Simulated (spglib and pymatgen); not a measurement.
Simulated powder pattern, Co Kα, λ = 1.79026 Å (kinematic, ideal powder, no thermal factors, no anomalous dispersion; the 14 strongest lines at most, above 1 %, up to 2θ = 90°):

| 2θ (°) | I/Imax (%) |
|---|---|
| 14.63 | 44 |
| 28.54 | 48 |
| 29.50 | 22 |
| 31.33 | 100 |
| 37.28 | 17 |
| 39.16 | 13 |
| 39.85 | 33 |
| 40.62 | 29 |
| 41.30 | 47 |
| 47.45 | 14 |
| 51.55 | 15 |
| 62.13 | 15 |
| 62.19 | 16 |
| 62.64 | 20 |

### Question
Pick the candidate that matches the pattern.
(A) BaCo(SeO3)2, Pnma (No. 62), a = 15.3442 Å, b = 5.5556 Å, c = 7.3481 Å, α = β = γ = 90.00°
(B) Ca3Co(SeO3)4, I4₁/a, origin choice 1 (No. 88), a = b = 7.7043 Å, c = 22.8276 Å, α = β = γ = 90.00°
(C) CoH6(SeO4)2, P2₁/c (No. 14), a = 7.2161 Å, b = 7.0053 Å, c = 8.4550 Å, α = γ = 90.00°, β = 118.54°
(D) Co3C2(SeO5)2, C2/m (No. 12), a = 9.3013 Å, b = 6.6305 Å, c = 7.9346 Å, α = γ = 90.00°, β = 117.61°

### Answer
D, Co3C2(SeO5)2, C2/m (No. 12), a = 9.3013 Å, b = 6.6305 Å, c = 7.9346 Å, α = γ = 90.00°, β = 117.61°

Other candidates: BaCo(SeO3)2, DFT-relaxed, Materials Project mp-567548; Ca3Co(SeO3)4, DFT-relaxed, Materials Project mp-561911; CoH6(SeO4)2, DFT-relaxed, Materials Project mp-744574.

Structure: Materials Project mp-552260, relaxed with DFT. (spglib and pymatgen; tolerance 0.01 Å.)
